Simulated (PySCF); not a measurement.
Gas-phase reaction: 4 B(CH₃)₃ = 4 BH₃ + 3 C₄H₈ (cis-2-butene)

Computed with PySCF and rigid-rotor harmonic-oscillator thermochemistry at 1 bar. † marks an energy on the PBE0/def2-TZVP geometry and frequencies; other levels use their own. MP2 freezes the core. 6-31G* has spherical d functions here. All species are closed-shell singlets. B3LYP is the form with VWN-RPA correlation. MP2 isn't extrapolated to the basis-set limit.

| level | ΔH°(298 K), kJ |
|---|---|
| B3LYP/6-31G* | 783 |
| B3LYP/def2-TZVP† | 805 |
| MP2/def2-SVP† | (withheld) |
| PBE/def2-SVP | 910 |
| PBE/def2-TZVP† | 887 |
| PBE0/def2-QZVP† | (withheld) |
| PBE0/def2-SVP† | (withheld) |
| r2SCAN/def2-TZVP† | (withheld) |

Question: What belongs in the gaps?

Answer: 
- MP2/def2-SVP†, ΔH°(298 K), kJ: 857
- PBE0/def2-QZVP†, ΔH°(298 K), kJ: 908
- PBE0/def2-SVP†, ΔH°(298 K), kJ: 933
- r2SCAN/def2-TZVP†, ΔH°(298 K), kJ: 915
